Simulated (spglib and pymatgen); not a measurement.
Simulated powder pattern, Cu Kα, λ = 1.54184 Å (kinematic, ideal powder, no thermal factors, no anomalous dispersion; the 14 strongest lines at most, above 1 %, up to 2θ = 90°):

```tsv
2θ (°)	I/Imax (%)
19.64	62
32.35	100
38.13	99
39.90	4.2
46.40	8.4
50.85	17
57.70	39
61.56	32
67.72	21
71.28	12
77.06	17
80.46	11
86.06	2.0
89.39	7.3
```

Question: To which candidate does the pattern belong?
A) TbAlFe, Amm2 (No. 38), a = 8.7561 Å, b = 5.4200 Å, c = 9.2011 Å, α = β = γ = 90.00°
B) TbHoFe4, F-43m (No. 216), a = b = c = 7.3064 Å, α = β = γ = 90.00°
C) TbHoAl4, F-43m (No. 216), a = b = c = 7.8274 Å, α = β = γ = 90.00°
D) TbHoCo4, F-43m (No. 216), a = b = c = 7.1418 Å, α = β = γ = 90.00°

Answer: C, TbHoAl4, F-43m (No. 216), a = b = c = 7.8274 Å, α = β = γ = 90.00°

Other candidates: TbHoFe4, DFT-relaxed, Materials Project mp-1217473; TbHoCo4, DFT-relaxed, Materials Project mp-1217482; TbAlFe, DFT-relaxed, Materials Project mp-1217609.

Structure: Materials Project mp-1217470, relaxed with DFT. Worked out with spglib and pymatgen to 0.01 Å.
